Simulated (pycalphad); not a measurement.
Computed with pycalphad from the COST 507 light-alloy database (1999), at 1 atm. These are 1990s assessments: newer ones move some temperatures and phases. Phase fractions are per mole of atoms.

**Question.** Give the equilibrium state of Zn-13.96Sn (wt.%) at 317 °C.

**Answer.** 
```
T = 590.00 K, P = 101325 Pa, N = 1 mol of atoms
G = -28216 J/mol, H = 9383 J/mol, S = 63.73 J/(mol K)  (SER reference)
chemical potentials (J/mol): Zn -27471, Sn -36556
phase             fraction      x(Zn)      x(Sn)
HCP_ZN              0.8591     0.9983     0.0017
LIQUID              0.1409     0.4285     0.5715
```

**Question.** Give the equilibrium state of Zn-13.96Sn (wt.%) at 37 °C.

**Answer.** 
```
T = 310.00 K, P = 101325 Pa, N = 1 mol of atoms
G = -13154 J/mol, H = 304 J/mol, S = 43.42 J/(mol K)  (SER reference)
chemical potentials (J/mol): Zn -12911, Sn -15876
phase             fraction      x(Zn)      x(Sn)
HCP_ZN              0.9179     1.0000   3.31e-06
BCT_A5              0.0821     0.0016     0.9984
```

HCP_ZN is hcp (Zn); BCT_A5 is bct (Sn).
